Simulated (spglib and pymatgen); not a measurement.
Simulated powder pattern, Cu Kα1, λ = 1.54056 Å (kinematic, ideal powder, no thermal factors, no anomalous dispersion; the 14 strongest lines at most, above 1 %, up to 2θ = 90°):

| 2θ (°) | I/Imax (%) |
|---|---|
| 29.90 | 23 |
| 30.37 | 100 |
| 30.88 | 23 |
| 43.46 | 12 |
| 43.52 | 21 |
| 53.38 | 17 |
| 53.65 | 11 |
| 54.26 | 11 |
| 54.61 | 23 |
| 63.20 | 12 |
| 71.67 | 9.3 |
| 71.76 | 6.4 |
| 88.23 | 5.8 |
| 89.31 | 5.5 |

Question: To which candidate does the pattern belong?
(A) LaLuO3, Pnma (No. 62), a = 5.9711 Å, b = 8.3219 Å, c = 5.7862 Å, α = β = γ = 90.00°
(B) LaPO4, P6₂22 (No. 180), a = b = 7.2181 Å, c = 6.4553 Å, α = β = 90.00°, γ = 120.00°
(C) LaCrO3, Pnma (No. 62), a = 5.5057 Å, b = 7.7860 Å, c = 5.5198 Å, α = β = γ = 90.00°
(D) LaScO3, Pnma (No. 62), a = 5.8035 Å, b = 8.1023 Å, c = 5.6851 Å, α = β = γ = 90.00°

Answer: A, LaLuO3, Pnma (No. 62), a = 5.9711 Å, b = 8.3219 Å, c = 5.7862 Å, α = β = γ = 90.00°

Other candidates: LaScO3, DFT-relaxed, Materials Project mp-31116; LaPO4, DFT-relaxed, Materials Project mp-8133; LaCrO3, DFT-relaxed, Materials Project mp-19281.

Structure: Materials Project mp-22220, relaxed with DFT. (spglib and pymatgen; tolerance 0.01 Å.)
